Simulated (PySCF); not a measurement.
Gas-phase reaction: 2 SnH₃F + 3 S + F₂ = 2 SnF₂ + 3 H₂S

Method: PySCF energies plus ideal-gas RRHO corrections (1 bar). † marks an energy on the PBE0/def2-TZVP geometry and frequencies. MP2 and CCSD(T) freeze the core. Open shells (unrestricted): S (multiplicity 3, electronic degeneracy 9); the rest are closed-shell singlets. Spin-orbit splitting is ignored; it lowers the true energy and changes the entropy of S. Sn: scalar-relativistic def2 core potential, no spin-orbit coupling. SnH₃F: computed as isolated molecules; such fragments, hydroxides, amides, oligomers or adducts are transient or little studied in the gas. MP2 isn't extrapolated to the basis-set limit; its ΔH°(298 K) is -1493.2 kJ in def2-SVP and -1645.8 kJ in def2-TZVPP. CCSD(T) isn't extrapolated to the basis-set limit; its ΔH°(298 K) is -1444.6 kJ in def2-SVP and -1550.9 kJ in def2-TZVPP. The harmonic model lacks anharmonicity and excited electronic states, which grow with temperature; levels with a mode under 35 cm⁻¹ are left out.

ΔH° and ΔS° at 298 K: BLYP/def2-TZVP† -1651 kJ, -61 J/K; CCSD(T)/def2-SVP† -1445 kJ, -61 J/K; HF/def2-TZVP† -1253 kJ, -61 J/K; M06-2X/def2-TZVP† -1648 kJ, -61 J/K; MP2/def2-TZVPP† -1646 kJ, -61 J/K.

Q: With the heat capacities included, give log10 K (1 bar) at 500, 600, 1000, 1400, 1800 K from BLYP/def2-TZVP†, CCSD(T)/def2-SVP†, HF/def2-TZVP†, M06-2X/def2-TZVP†, MP2/def2-TZVPP†.

A: 
| T (K) | BLYP/def2-TZVP† | CCSD(T)/def2-SVP† | HF/def2-TZVP† | M06-2X/def2-TZVP† | MP2/def2-TZVPP† |
|---|---|---|---|---|---|
| 500 | 169.2 | 147.6 | 127.6 | 168.9 | 168.7 |
| 600 | 140.4 | 122.4 | 105.7 | 140.1 | 139.9 |
| 1000 | 82.5 | 71.7 | 61.7 | 82.3 | 82.2 |
| 1400 | 57.5 | 49.8 | 42.6 | 57.3 | 57.3 |
| 1800 | 43.4 | 37.5 | 31.9 | 43.4 | 43.3 |
